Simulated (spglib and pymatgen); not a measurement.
# La4MgRh structure problem

```yaml
crystal:
  lattice:
    - [0.00000, 7.19963, 7.19963]
    - [7.19963, 0.00000, 7.19963]
    - [7.19963, 7.19963, 0.00000]
  atoms:
    - { symbol: La, position: [0.09534, 0.09534, 0.71398] }
    - { symbol: La, position: [0.09534, 0.09534, 0.09534] }
    - { symbol: La, position: [0.71398, 0.09534, 0.09534] }
    - { symbol: La, position: [0.09534, 0.71398, 0.09534] }
    - { symbol: La, position: [0.56162, 0.93838, 0.56162] }
    - { symbol: La, position: [0.93838, 0.56162, 0.93838] }
    - { symbol: La, position: [0.56162, 0.93838, 0.93838] }
    - { symbol: La, position: [0.93838, 0.56162, 0.56162] }
    - { symbol: La, position: [0.93838, 0.93838, 0.56162] }
    - { symbol: La, position: [0.56162, 0.56162, 0.93838] }
    - { symbol: La, position: [0.68860, 0.31140, 0.68860] }
    - { symbol: La, position: [0.31140, 0.68860, 0.31140] }
    - { symbol: La, position: [0.68860, 0.31140, 0.31140] }
    - { symbol: La, position: [0.31140, 0.68860, 0.68860] }
    - { symbol: La, position: [0.31140, 0.31140, 0.68860] }
    - { symbol: La, position: [0.68860, 0.68860, 0.31140] }
    - { symbol: Mg, position: [0.32785, 0.32785, 0.01645] }
    - { symbol: Mg, position: [0.32785, 0.32785, 0.32785] }
    - { symbol: Mg, position: [0.01645, 0.32785, 0.32785] }
    - { symbol: Mg, position: [0.32785, 0.01645, 0.32785] }
    - { symbol: Rh, position: [0.89131, 0.89131, 0.32607] }
    - { symbol: Rh, position: [0.89131, 0.89131, 0.89131] }
    - { symbol: Rh, position: [0.32607, 0.89131, 0.89131] }
    - { symbol: Rh, position: [0.89131, 0.32607, 0.89131] }
```

Q: Give the reciprocal lattice vectors (with 2π) and the volume of the Brillouin zone.

A: rows in 1/Å:
```
-0.4364   0.4364   0.4364
 0.4364  -0.4364   0.4364
 0.4364   0.4364  -0.4364
```

Zone volume 0.3323 Å⁻³.

Q: Reduce the Γ-centred 4×4×4 Monkhorst–Pack mesh by symmetry and time reversal: how many points are left?

A: 8 of 64.

The structure is the DFT-relaxed one (GGA, GGA+U or r2SCAN) of Materials Project entry mp-1211476. Analysis: spglib and pymatgen, 0.01 Å.
